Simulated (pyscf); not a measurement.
H₂N–GaH–NH₂ + H₂N–GeH₃ → H₂N–Ga(NH₂)–NH₂ + GeH₄, a four-centre exchange (singlet surface; Ga–H, Ge–N broken, Ga–N, Ge–H formed). PySCF, gas phase, ωB97X-D3(BJ)/def2-SVP geometries. Energies in kcal/mol from the separated reactants.

AM1 to PM7: differences of heats of formation from MOPAC, which are fitted to 298 K values and so differ in kind from electronic energies by zero-point and thermal terms. 

Question: Quick AM1 single points give ΔE‡ = 16.7 kcal/mol and ΔE = +16.2 kcal/mol. What does ωB97M-D3(BJ)/def2-TZVP give, and how far is the quick result from it?

Answer: ωB97M-D3(BJ)/def2-TZVP gives ΔE‡ = 11.2 kcal/mol and ΔE = -6.4 kcal/mol. AM1 lies 5.5 kcal/mol over it in the barrier and 22.6 kcal/mol over it in the reaction energy, so on this step it does not hold to within 3.0 kcal/mol. ωB97M-D3(BJ)/def2-TZVP has limits of its own. On the reactant side the descent ends in an adduct with a Ga–N contact, 19.3 kcal/mol under the separated species and 25.9 kcal/mol under the saddle at ωB97X-D3(BJ)/def2-TZVP. What is counted as formed (Ga–N) is already present as a longer contact in the reactant adduct; forming that adduct is a step of its own. At ωB97X-D3(BJ)/def2-TZVP the barrier from the zero used here is 6.6 kcal/mol. This is the saddle that the search found; another between the same sides may lie lower. In the def2 sets elements up to Kr have no core potential.
